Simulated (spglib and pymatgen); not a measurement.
Sm$_{2}$Co$_{12}$P$_{7}$: a form to analyse

```cif
data_Co12P7Sm2
_chemical_formula_sum 'Sm2 Co12 P7'
_space_group_name_H-M_alt 'P-6'
_space_group_IT_number 174
_space_group_name_Hall 'P -6'
_cell_length_a 9.07440
_cell_length_b 9.07440
_cell_length_c 3.62334
_cell_angle_alpha 90.000
_cell_angle_beta 90.000
_cell_angle_gamma 120.000
loop_
_atom_site_label
_atom_site_type_symbol
_atom_site_symmetry_multiplicity
_atom_site_Wyckoff_symbol
_atom_site_fract_x
_atom_site_fract_y
_atom_site_fract_z
_atom_site_occupancy
Sm1 Sm 1 b 0.00000 0.00000 0.50000 1
Sm2 Sm 1 e 0.66667 0.33333 0.00000 1
Co1 Co 3 j 0.27480 0.04080 0.00000 1
Co2 Co 3 k 0.38460 0.28490 0.50000 1
Co3 Co 3 j 0.06240 0.54730 0.00000 1
Co4 Co 3 k 0.20390 0.43450 0.50000 1
P1 P 3 k 0.44100 0.06580 0.50000 1
P2 P 1 c 0.33333 0.66667 0.00000 1
P3 P 3 j 0.22390 0.26340 0.00000 1
```

Question: Compute the powder pattern for Cu Kα radiation (λ = 1.54184 Å).

Answer: Simulated powder pattern, Cu Kα, λ = 1.54184 Å (kinematic, ideal powder, no thermal factors, no anomalous dispersion; the 30 strongest lines at most, above 1 %, up to 2θ = 90°):

| 2θ (°) | I/Imax (%) | hkl |
|---|---|---|
| 11.26 | 2.8 | (1 0 -1 0) |
| 27.10 | 10 | (1 0 -1 1) |
| 30.09 | 10 | (1 2 -3 0)+(2 1 -3 0) |
| 33.65 | 4.6 | (2 0 -2 1) |
| 34.23 | 9.5 | (3 0 -3 0) |
| 39.22 | 100 | (1 2 -3 1)+(2 1 -3 1) |
| 39.73 | 9.7 | (2 2 -4 0) |
| 41.43 | 7.3 | (3 1 -4 0)+(1 3 -4 0) |
| 42.59 | 6.6 | (3 0 -3 1) |
| 46.21 | 8.2 | (4 0 -4 0) |
| 48.76 | 9.1 | (1 3 -4 1)+(3 1 -4 1) |
| 50.37 | 17 | (0002) |
| 50.63 | 4.7 | (2 3 -5 0)+(3 2 -5 0) |
| 53.43 | 16 | (4 1 -5 0)+(1 4 -5 0) |
| 57.06 | 9.4 | (2 3 -5 1)+(3 2 -5 1) |
| 59.79 | 2.9 | (1 2 -3 2)+(2 1 -3 2) |
| 61.29 | 2.9 | (3 3 -6 0) |
| 62.31 | 3.3 | (3 0 -3 2) |
| 64.64 | 5.9 | (5 0 -5 1) |
| 65.99 | 4.2 | (2 2 -4 2) |
| 67.19 | 3.3 | (3 1 -4 2)+(1 3 -4 2) |
| 68.25 | 8.8 | (4 2 -6 1)+(2 4 -6 1) |
| 70.74 | 4.3 | (4 0 -4 2) |
| 71.77 | 3.9 | (5 1 -6 1)+(1 5 -6 1) |
| 74.21 | 2.5 | (2 3 -5 2)+(3 2 -5 2) |
| 75.56 | 2.5 | (2 5 -7 0)+(5 2 -7 0) |
| 76.49 | 11 | (4 1 -5 2)+(1 4 -5 2) |
| 78.62 | 3.4 | (4 3 -7 1)+(3 4 -7 1) |
| 85.30 | 4.1 | (1 6 -7 1)+(6 1 -7 1) |
| 87.11 | 9.2 | (1 2 -3 3)+(2 1 -3 3) |

The structure is the DFT-relaxed one (GGA, GGA+U or r2SCAN) of Materials Project entry mp-1005690. By spglib and pymatgen, symprec 0.01 Å.
